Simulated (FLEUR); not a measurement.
## Variants of one calculation on BaTiO3 (P4mm, 5 atoms in the cell)

```xyz
5
Lattice="4.0602 0.0000 0.0000 0.0000 4.0602 0.0000 0.0000 0.0000 4.1745" Properties=species:S:1:pos:R:3 pbc="T T T"
Ba     2.0301     2.0301     2.4318
Ti     0.0000     0.0000     0.4176
O      0.0000     2.0301     0.2681
O      2.0301     0.0000     0.2681
O      0.0000     0.0000     2.2917
```

Base run A: PBE, all-electron FLAPW (FLEUR), scalar-relativistic valence run with FLEUR, self-consistent single point.

Its settings: Kmax = 4.7 1/bohr; GmaxXC = 14.1 1/bohr; xcFunctional = pbe; jspins = 1; l_soc = F; mode = hist; fermiSmearingEnergy = 0.0001 Htr; mesh (inpgen div1-3) = 4 4 4; inpgen gamma flag = true; Gmax = 14.1 1/bohr; numbands = 0; maxIterBroyd = 99; imix = Anderson; alpha = 0.05; precondParam = 0; minDistance = 1e-05 me/bohr^3; ctail = T; kcrel = 0; coretail_lmax = 0; theta = 0.

The starting cell comes from a database of computed structures (which also holds hypothetical and non-ambient phases and stackings), without a prior relaxation at this level. Its lattice was rescaled by a random factor within 2.5 % of one. Values depend on the basis (sphere radii, cutoffs, local orbitals), which need not be converged.

ΔF is the free energy per atom less that of run A. A dash stands where there is no value to compare (another energy zero or no entropy term, no result, no spin, no clean gap, or a mesh too coarse for one). 

Runs C sample the zone with one or two k-points, far too few for so small a cell.

Runs:
- B: numbands: 0 → 24
- C: kpt_div: 4 4 4 → 2 2 2; kpt_gamma: true → false
- D: imix: Anderson → pPulay
- E: minDistance: 1e-05 me/bohr^3 → 0.001 me/bohr^3; l_f: T → F
- F: Kmax: 4.7 1/bohr → 4 1/bohr; Gmax: 14.1 1/bohr → 12 1/bohr; GmaxXC: 14.1 1/bohr → 12 1/bohr

```csv
run,ΔF (meV/atom),k-points,basis size,rough core time (s),ending
A,0.00,18,840,200,converged
B,0.00,18,840,200,converged
C,-61.7,1,819,40,converged
D,–,18,840,1000,not converged
E,0.00,18,840,100,converged
F,1402.0,18,516,90,converged
```

Run F against A: The free energy goes up by 1.40 eV/atom and the gap on the mesh goes from 1.709 to 1.678 eV.

Run C against A: The free energy falls by 61.7 meV/atom.

Run E against A: The free energy hardly moves (within 1 meV/atom) and the gap on the mesh stays at 1.709 eV.
